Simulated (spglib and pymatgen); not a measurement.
```yaml
crystal:
  lattice:
    - [6.13496, 0.00000, 0.00000]
    - [0.00000, 3.62333, 0.00000]
    - [0.00000, 0.00000, 6.96077]
  atoms:
    - { symbol: Mn, position: [0.02988, 0.25000, 0.32778] }
    - { symbol: Mn, position: [0.97012, 0.75000, 0.67222] }
    - { symbol: Mn, position: [0.47012, 0.75000, 0.82778] }
    - { symbol: Mn, position: [0.52988, 0.25000, 0.17222] }
    - { symbol: Co, position: [0.14122, 0.25000, 0.93571] }
    - { symbol: Co, position: [0.85878, 0.75000, 0.06429] }
    - { symbol: Co, position: [0.35878, 0.75000, 0.43571] }
    - { symbol: Co, position: [0.64122, 0.25000, 0.56429] }
    - { symbol: As, position: [0.26214, 0.25000, 0.62514] }
    - { symbol: As, position: [0.73786, 0.75000, 0.37486] }
    - { symbol: As, position: [0.23786, 0.75000, 0.12514] }
    - { symbol: As, position: [0.76214, 0.25000, 0.87486] }
```

Task: Give the reciprocal lattice vectors (with 2π) and the volume of the Brillouin zone.

Result: rows in 1/Å:
```
1.0242  0.0000  0.0000
0.0000  1.7341  0.0000
0.0000  0.0000  0.9027
```

Zone volume 1.603 Å⁻³.

Task: Reduce the Γ-centred 4×6×4 Monkhorst–Pack mesh by symmetry and time reversal: how many points are left?

Result: 36 of 96.

The structure is the DFT-relaxed one (GGA, GGA+U or r2SCAN) of Materials Project entry mp-1102618. (spglib and pymatgen; tolerance 0.01 Å.)
